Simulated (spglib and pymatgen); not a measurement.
Space group I4₁/amd, origin choice 1 (No. 141); a = 10.5519 Å, b = 10.5519 Å, c = 21.0124 Å, α = 90.00°, β = 90.00°, γ = 90.00°

| atom | site | symmetry | x | y | z |
|---|---|---|---|---|---|
| Cs | 16f | .2. | 0.2234 | 0.2500 | 0.1250 |
| Tl | 4a | -4m2 | 0.0000 | 0.0000 | 0.0000 |
| Sb | 4b | -4m2 | 0.0000 | 0.0000 | 0.5000 |
| Cl | 16h | .m. | 0.2480 | 0.0000 | 0.0041 |
| Cl | 16h | .m. | 0.2730 | 0.0000 | 0.2510 |
| Cl | 8e | 2mm. | 0.0000 | 0.0000 | 0.1243 |
| Cl | 8e | 2mm. | 0.0000 | 0.0000 | 0.3861 |

Problem. Which lines does a powder of this crystal give with Ag Kα radiation (λ = 0.560885 Å)?

Solution. Simulated powder pattern, Ag Kα, λ = 0.560885 Å (kinematic, ideal powder, no thermal factors, no anomalous dispersion; the 30 strongest lines at most, above 1 %, up to 2θ = 30°):

```
2θ (°)  I/Imax (%)       hkl
------  ----------  --------
3.41            12     (101)
5.28            83     (112)
8.62            48     (220)
8.64           100     (204)
10.12           28     (312)
10.15           14     (116)
10.58           48     (224)
11.10          9.2     (321)
12.21           67     (400)
12.26           36     (008)
13.33           11     (316)
14.97           43     (424)
15.01           24     (228)
15.88           14     (512)
17.29           22     (440)
17.33           48     (408)
18.10          8.0     (532)
18.11          8.1     (516)
18.15          7.9  (3 1 10)
19.35          9.6     (620)
19.36           10     (604)
19.43           14  (2 0 12)
20.32          7.8     (624)
21.25           24     (448)
22.95          9.9     (644)
22.97           11     (628)
23.01           14  (4 2 12)
27.50          7.8     (840)
27.53          8.7     (808)
27.60           11  (4 0 16)
```

Coordinates from mp-650007 of the Materials Project (computed, not measured). (spglib and pymatgen; tolerance 0.01 Å.)
